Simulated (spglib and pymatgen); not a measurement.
TlGeI₃ in Pnma

Space group Pnma (No. 62); a = 10.4102 Å, b = 4.4547 Å, c = 16.5672 Å, α = β = γ = 90.00°

```
atom  site  symmetry       x       y       z
----  ----  --------  ------  ------  ------
Tl      4c       .m.  0.0655  0.7500  0.3263
Ge      4c       .m.  0.1650  0.2500  0.0581
I       4c       .m.  0.0150  0.2500  0.8887
I       4c       .m.  0.1648  0.2500  0.4915
I       4c       .m.  0.2939  0.2500  0.2117
```

Problem. Expand the sites to the full conventional cell.

Solution. 20 atoms, in fractional coordinates:

```
atom       x       y       z
----  ------  ------  ------
Tl    0.0655  0.7500  0.3263
Tl    0.4345  0.2500  0.8263
Tl    0.5655  0.7500  0.1737
Tl    0.9345  0.2500  0.6737
Ge    0.1650  0.2500  0.0581
Ge    0.3350  0.7500  0.5581
Ge    0.6650  0.2500  0.4419
Ge    0.8350  0.7500  0.9419
I     0.0150  0.2500  0.8887
I     0.4850  0.7500  0.3887
I     0.5150  0.2500  0.6113
I     0.9850  0.7500  0.1113
I     0.1648  0.2500  0.4915
I     0.3352  0.7500  0.9915
I     0.6648  0.2500  0.0085
I     0.8352  0.7500  0.5085
I     0.2061  0.7500  0.7117
I     0.2939  0.2500  0.2117
I     0.7061  0.7500  0.7883
I     0.7939  0.2500  0.2883
```

Coordinates from mp-29288 of the Materials Project (computed, not measured). By spglib and pymatgen, symprec 0.01 Å.
